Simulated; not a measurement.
Subject: the energy of one form of BaZrSe3 over another. The value is E(A) − E(B), in meV per atom.

A: BaZrSe3 (Pnma), 20 atoms in the cell; this is a cell whose start was taken from, or built on, an entry of a structure database, and that this text hasn't matched to a measured one, k-point mesh 8×4×3 on the run's own vectors.
```
CELL_PARAMETERS angstrom
      0.00000    -4.05802     0.00000
     -9.19141     0.00000     0.00000
      0.00000     0.00000   -15.04450
ATOMIC_POSITIONS crystal
  Ba 0.25000 0.93793 0.32527
  Ba 0.75000 0.06207 0.67473
  Ba 0.75000 0.56207 0.82527
  Ba 0.25000 0.43793 0.17473
  Zr 0.75000 0.83629 0.05896
  Zr 0.25000 0.16371 0.94104
  Zr 0.25000 0.66371 0.55896
  Zr 0.75000 0.33629 0.44104
  Se 0.25000 0.66865 0.99375
  Se 0.75000 0.33135 0.00625
  Se 0.75000 0.83135 0.49375
  Se 0.25000 0.16865 0.50625
  Se 0.75000 0.97672 0.89466
  Se 0.25000 0.02328 0.10534
  Se 0.25000 0.52328 0.39466
  Se 0.75000 0.47672 0.60534
  Se 0.75000 0.71631 0.21460
  Se 0.25000 0.28369 0.78540
  Se 0.25000 0.78369 0.71460
  Se 0.75000 0.21631 0.28540
```

B: BaZrSe3 (Pnma), 20 atoms in the cell; this is a structure built by hand that this text hasn't matched to a measured one, k-point mesh 5×5×4 on the run's own vectors.
```
BaZrSe3
1.0
    0.00000     0.00000     7.26906
    7.55425     0.00000     0.00000
    0.00000    10.46645     0.00000
Ba Zr Se
4 4 12
Cartesian
  3.25248   2.61661   7.12996
  7.02960   2.61661   3.77363
  4.30177   7.84984   0.13910
  0.52465   7.84984   3.49543
  0.00000   0.00000   0.00000
  3.77712   5.23323   3.63453
  0.00000   5.23323   0.00000
  3.77712   0.00000   3.63453
  0.04105   2.61661   0.54083
  3.81817   2.61661   3.09370
  7.51320   7.84984   6.72823
  3.73608   7.84984   4.17536
  2.24742   5.63697   1.45871
  6.02455  10.06271   2.17582
  5.30682   0.40375   5.81035
  1.52970   4.82948   5.09324
  5.30682   4.82948   5.81035
  1.52970   0.40375   5.09324
  2.24742  10.06271   1.45871
  6.02455   5.63697   2.17582
```

All numbers come from an electronic-structure code, plane waves with PAW, the program's default PAW set, cutoff 420 eV, 500 eV for r2SCAN. The structures are at rest with PBE; other levels are single points on them. HSE06 runs on coarser k-point meshes, mended by the PBE difference between the two meshes. Neutral cells; Fermi-Dirac smearing of at most 0.05 eV in the solids, energies taken to zero width. The lattices are those relaxed with PBE, so at other levels the solids can be strained, which adds to the spread. Larger cells are relaxed from a start prepared with the learned potential CHGNet, on a coarser mesh till forces fall under 0.03 eV/Å, which some starts already meet. A dispersion term (D3(BJ), or D4 for r2SCAN) was computed beside these levels and is taken off wherever the name lacks it. Static lattices, no vibrational contributions. No structure search was made; lower ones may exist. The runs are scalar-relativistic, without spin-orbit coupling.

Question: What value does HSE06 give?

Answer: -26 meV/atom for A less B, so BaZrSe3 (Pnma) (A) lies lower.

Question: How does the value move with the functional?

Answer: 
```json
[
 {"Level": "PBE", "value (meV/atom)": "-15", "less HSE06": "11"},
 {"Level": "r2SCAN", "value (meV/atom)": "-22", "less HSE06": "4"}
]
```

The levels shown span 11 meV/atom, from HSE06 (-26) to PBE (-15).
